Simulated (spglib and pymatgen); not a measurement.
Space group Fm-3m (No. 225); a = b = c = 9.2935 Å, α = β = γ = 90.00°

```tsv
atom	site	symmetry	x	y	z
Rb	8c	-43m	0.2500	0.2500	0.2500
Rb	4b	m-3m	0.5000	0.5000	0.5000
Mo	4a	m-3m	0.0000	0.0000	0.0000
F	24e	4m.m	0.0000	0.0000	0.2206
```

Question: Describe the stacking of atomic layers parallel to (211) and the surface mesh of an ideal cut.

Answer: Surface mesh 6.571 Å × 16.097 Å, angle 90.0°, area 105.78 Å². The stacking repeats (up to a lateral shift) every 1.897 Å. Layers (atoms within 0.1 Å grouped), per mesh:

```tsv
layer	height (Å)	atoms	gap to next (Å)
1	0.00	F2	0.22
2	0.22	F2	0.61
3	0.84	F	0.22
4	1.06	Rb3 Mo	0.22
5	1.28	F	0.61
```

The structure is the DFT-relaxed one (GGA, GGA+U or r2SCAN) of Materials Project entry mp-1113829. Analysis: spglib and pymatgen, 0.01 Å.
